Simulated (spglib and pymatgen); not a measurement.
## Fe₂W in P6₃/mmc

```cif
data_Fe8W4
_chemical_formula_sum 'Fe8 W4'
_space_group_name_H-M_alt 'P63/mmc'
_space_group_IT_number 194
_space_group_name_Hall '-P 6c 2c'
_cell_length_a 4.65741
_cell_length_b 4.65741
_cell_length_c 7.91965
_cell_angle_alpha 90.000
_cell_angle_beta 90.000
_cell_angle_gamma 120.000
loop_
_atom_site_label
_atom_site_type_symbol
_atom_site_symmetry_multiplicity
_atom_site_Wyckoff_symbol
_atom_site_fract_x
_atom_site_fract_y
_atom_site_fract_z
_atom_site_occupancy
Fe1 Fe 2 a 0.00000 0.00000 0.00000 1
Fe2 Fe 6 h 0.17034 0.34068 0.25000 1
W1 W 4 f 0.66667 0.33333 0.06980 1
```

Question: Decompose the zone-centre vibrations into irreducible representations and say which are IR or Raman active.

Answer: Point group 6/mmm, 12 atoms in the primitive cell, 36 modes. Γ = 2A1g + A2g + 2B1g + 2E1g + 3E2g + 3A2u + B1u + 3B2u + 4E1u + 3E2u. Acoustic: A2u + E1u. IR active: 2A2u + 3E1u. Raman active: 2A1g + 2E1g + 3E2g. Silent: A2g + 2B1g + B1u + 3B2u + 3E2u. (Labels as in phonopy's character tables, standard setting.)

Question: Which tensor components does the point group allow?

Answer: 
| Item | Value |
|---|---|
| Point group | 6/mmm |
| Centre of inversion | yes |
| Chiral (Sohncke) group | no |
| Spontaneous polarisation | forbidden |
| Dielectric tensor | 2 independent; non-zero ε11, ε22, ε33 |
| Piezoelectric tensor | all zero |
| Elastic tensor | 5 independent; non-zero C11, C12, C13, C22, C23, C33, C44, C55, C66 |

(Cartesian frame: a along x, b in the xy plane; Voigt indices.)

Structure: Materials Project mp-20868, relaxed with DFT. (spglib and pymatgen; tolerance 0.01 Å.)
